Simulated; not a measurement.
# Which settings does a film's induced dipole need? SrO (001); SrCl2 (111); Na2S (111); and others

Insulating films are put in a field, and one input is changed at a time (r2SCAN brings its own, higher cutoff). Which short cuts are safe at the 1 % level, and how do they compare with the choice of functional?

Set-up. Plane waves with PAW datasets (the program's set soft_2). Unrelaxed symmetric films; the reference is PBE at the default cutoff, the mesh listed, 18 Å of vacuum, 0.1 V/Å and an SCF threshold of 1e-10 eV. It gives the electronic response, atoms held, as p/(ε₀AE) in Å: induced dipole p over cell area A and outer field E, the thickness of a perfect conductor with that dipole. The other columns give the change in per cent.

Results:

```
                   film  mesh  reference (Å)  250 eV  2×2 mesh (2×1 if oblong)  10 Å vacuum  0.3 V/Å  threshold 1e-4  threshold 1e-6   LDA  r2SCAN
              SrO (001)   8×8          10.56    +0.1                      +2.8         −0.4     +0.2            −0.3             0.0  −0.2    −3.0
            SrCl2 (111)   6×6           8.17     0.0                      +0.1          0.0      0.0             0.0             0.0  +1.4    −2.7
             Na2S (111)   6×6           9.05     0.0                      +3.1         −0.3     +0.3            +0.4             0.0  +0.9    −3.3
KMgF3 (001), MgF2 faces   8×8           5.65    −0.5                      +0.1          0.0      0.0            +0.2             0.0  +1.2    −3.6
              CaO (001)   8×8           9.84    +0.3                      +2.9         −0.3     +0.2            −0.1             0.0  −0.1    −2.9
             BaTe (001)   6×6          15.15     0.0                      +1.4         −0.4     +0.1             0.0            +0.1  +0.3    −2.2
RbMgF3 (001), RbF faces   6×6           6.04    −0.4                      +0.2          0.0      0.0            −0.1             0.0  +1.0    −3.4
```

**Answer.** Within 1 % on every film: 250 eV, 10 Å vacuum, 0.3 V/Å, threshold 1e-4 and threshold 1e-6. The riskiest is “2×2 mesh (2×1 if oblong)”, off by up to 3.1 % (Na2S (111)). LDA moves the result by −0.2 to +1.4 % and r2SCAN by −3.6 to −2.2 %. So the step from PBE to r2SCAN outweighs every short cut, by the largest changes.

Caveats: Occupations are fixed; runs at Γ alone were made too and are not listed, nor are films whose bands come near to overlapping. An ε taken from such thicknesses carries their relative error times about ε − 1. Perovskites are taken as ideal cubic. Each short cut was tried alone. The table is a selection: not every member that was run is listed.

Measured cost of this study's runs, whether or not they are used above (SCF):

| level | formula | atoms | k-mesh | cutoff | hardware | runs | wall time |
| --- | --- | --- | --- | --- | --- | --- | --- |
| PBE | SrO | 10 | 1×1×1 to 16×16×1 | 250 eV to 1380 eV | 4 threads of Intel Xeon Platinum 8488C (Sapphire Rapids), shared host | 19 | 0.96 to 44 s each |
| LDA | SrO | 10 | 8×8×1 | 420 eV | 4 threads of Intel Xeon Platinum 8488C (Sapphire Rapids), shared host | 1 | 7.7 s |
| r2SCAN | SrO | 10 | 8×8×1 | 500 eV | 4 threads of Intel Xeon Platinum 8488C (Sapphire Rapids), shared host | 1 | 14 s |
| PBE | SrCl2 | 9 | 1×1×1 to 12×12×1 | 250 eV to 600 eV | 2 threads of Arm Neoverse N1, shared host | 17 | 3.4 to 65 s each |
| LDA | SrCl2 | 9 | 6×6×1 | 420 eV | 2 threads of Arm Neoverse N1, shared host | 1 | 23 s |
| r2SCAN | SrCl2 | 9 | 6×6×1 | 500 eV | 2 threads of Arm Neoverse N1, shared host | 1 | 64 s |
| PBE | SrCl2 | 9 | 6×6×1 | 925.2 eV to 930 eV | 2 threads of Arm Neoverse N1, overloaded host | 2 | 4.2 to 7.2 min each |
| PBE | Na2S | 9 | 1×1×1 to 12×12×1 | 250 eV to 1440 eV | 2 threads of Intel Xeon at 2.70GHz, shared host | 19 | 4.6 to 92 s each |
| LDA | Na2S | 9 | 6×6×1 | 420 eV | 2 threads of Intel Xeon at 2.70GHz, shared host | 1 | 16 s |
| r2SCAN | Na2S | 9 | 6×6×1 | 500 eV | 2 threads of Intel Xeon at 2.70GHz, shared host | 1 | 38 s |
| PBE | K2Mg3F8 | 13 | 1×1×1 to 16×16×1 | 250 eV to 1500 eV | 4 threads of Intel Xeon Platinum 8259CL at 2.50GHz (Skylake/Cascade Lake), shared host | 19 | 1.3 to 78 s each |
| LDA | K2Mg3F8 | 13 | 8×8×1 | 420 eV | 4 threads of Intel Xeon Platinum 8259CL at 2.50GHz (Skylake/Cascade Lake), shared host | 1 | 12 s |
| r2SCAN | K2Mg3F8 | 13 | 8×8×1 | 500 eV | 4 threads of Intel Xeon Platinum 8259CL at 2.50GHz (Skylake/Cascade Lake), shared host | 1 | 28 s |
| PBE | CaO | 10 | 1×1×1 to 16×16×1 | 250 eV to 1380 eV | 2 threads of Arm Neoverse V2, shared host | 19 | 1.1 s to 1.7 min each |
| LDA | CaO | 10 | 8×8×1 | 420 eV | 2 threads of Arm Neoverse V2, shared host | 1 | 15 s |
| r2SCAN | CaO | 10 | 8×8×1 | 500 eV | 2 threads of Arm Neoverse V2, shared host | 1 | 35 s |
| PBE | BaTe | 10 | 1×1×1 to 12×12×1 | 250 eV to 1120 eV | 4 threads of AMD EPYC 9R45 (Zen 5), shared host | 19 | 1.1 to 43 s each |
| LDA | BaTe | 10 | 6×6×1 | 420 eV | 4 threads of AMD EPYC 9R45 (Zen 5), shared host | 1 | 8.2 s |
| r2SCAN | BaTe | 10 | 6×6×1 | 500 eV | 4 threads of AMD EPYC 9R45 (Zen 5), shared host | 1 | 16 s |
| PBE | Rb3Mg2F7 | 12 | 1×1×1 to 12×12×1 | 250 eV to 1500 eV | 2 threads of AMD EPYC 9R45 (Zen 5), shared host | 19 | 0.73 to 35 s each |
| LDA | Rb3Mg2F7 | 12 | 6×6×1 | 420 eV | 2 threads of AMD EPYC 9R45 (Zen 5), shared host | 1 | 4.6 s |
| r2SCAN | Rb3Mg2F7 | 12 | 6×6×1 | 500 eV | 2 threads of AMD EPYC 9R45 (Zen 5), shared host | 1 | 10 s |

[Logs are printed without paths, hosts, clocks, repeated set-up lines and the standing remarks that a program may print on its own settings, such as how far it seeks lower states.]
